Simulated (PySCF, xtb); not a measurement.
Br₃Si, SMILES [Si](Br)(Br)Br, multiplicity 2.

Harmonic wavenumbers (cm⁻¹) from GFN2-xTB run with xtb at its own minimum, in rising order: 78, 79, 128, 300, 407, 408.

Task: What does PySCF 2.14.0 with B3LYP-D3(BJ)/def2-SVP give at its own minimum? (Estimate from the structure and the level; the computed values follow.)

Result: 97, 97, 153, 333, 455, 455. Paired by order, the mean absolute difference is 31 cm⁻¹ and the zero-point energies are 2.0 and 2.3 kcal/mol.
